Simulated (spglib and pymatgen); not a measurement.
A powder of Ce$_{2}$(Si$_{2}$Pd$_{7}$)$_{3}$ is cubic.

Simulated powder pattern, Co Kα, λ = 1.79026 Å (kinematic, ideal powder, no thermal factors, no anomalous dispersion; the 18 strongest lines at most, above 1 %, up to 2θ = 90°):

| 2θ (°) | I/Imax (%) |
|---|---|
| 27.98 | 1.6 |
| 38.06 | 25 |
| 41.85 | 30 |
| 44.52 | 100 |
| 48.71 | 30 |
| 51.10 | 28 |
| 51.88 | 10.0 |
| 54.91 | 2.0 |
| 57.12 | 1.7 |
| 57.84 | 13 |
| 71.36 | 4.8 |
| 73.91 | 7.8 |
| 76.43 | 26 |
| 78.30 | 14 |
| 78.92 | 1.7 |
| 81.40 | 3.7 |
| 83.24 | 7.4 |
| 88.13 | 3.7 |

Index the lines and give the lattice centring and cell parameters.

With 1/d² = (h² + k² + l²)/a², the values of sin²θ stand in the ratios 11 : 20 : 24 : 27 : 32 : 35 : 36 : 40 : 43 : 44 : 64 : 68 : 72 : 75 : 76 : 80 : 83 : 91. Centring F, a = b = c = 12.278 Å, α = β = γ = 90.00°. Lines: 27.98° (311), 38.06° (420), 41.85° (422), 44.52° (333)+(511), 48.71° (440), 51.10° (531), 51.88° (600)+(442), 54.91° (620), 57.12° (533), 57.84° (622), 71.36° (800), 73.91° (644)+(820), 76.43° (660)+(822), 78.30° (751)+(555), 78.92° (662), 81.40° (840), 83.24° (911)+(753), 88.13° (931). The structure behind the pattern has space group Fm-3m (No. 225); the lines alone need not fix it.

Structure: Materials Project mp-1193751, relaxed with DFT. By spglib and pymatgen, symprec 0.01 Å.
